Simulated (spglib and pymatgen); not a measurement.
# BaSm₂PtO₅ in P4/mbm

Space group P4/mbm (No. 127); a = 6.7443 Å, b = 6.7443 Å, c = 5.9786 Å, α = 90.00°, β = 90.00°, γ = 90.00°

| atom | site | symmetry | x | y | z |
|---|---|---|---|---|---|
| Ba | 2a | 4/m.. | 0.0000 | 0.0000 | 0.0000 |
| Sm | 4h | m.2m | 0.1745 | 0.3255 | 0.5000 |
| Pt | 2d | m.mm | 0.0000 | 0.5000 | 0.0000 |
| O | 2b | 4/m.. | 0.5000 | 0.5000 | 0.5000 |
| O | 8k | ..m | 0.3608 | 0.1392 | 0.2572 |

Question: How many optical modes are there at Γ, of which symmetry, and which show in IR and Raman spectra?

Answer: Point group 4/mmm, 18 atoms in the primitive cell, 54 modes. Γ = 3A1g + 2A2g + 2B1g + 3B2g + 4Eg + 3A1u + 6A2u + 4B1u + B2u + 11Eu. Acoustic: A2u + Eu. IR active: 5A2u + 10Eu. Raman active: 3A1g + 2B1g + 3B2g + 4Eg. Silent: 2A2g + 3A1u + 4B1u + B2u. (Labels as in phonopy's character tables, standard setting.)

The structure is the DFT-relaxed one (GGA, GGA+U or r2SCAN) of Materials Project entry mp-9757. Worked out with spglib and pymatgen to 0.01 Å.
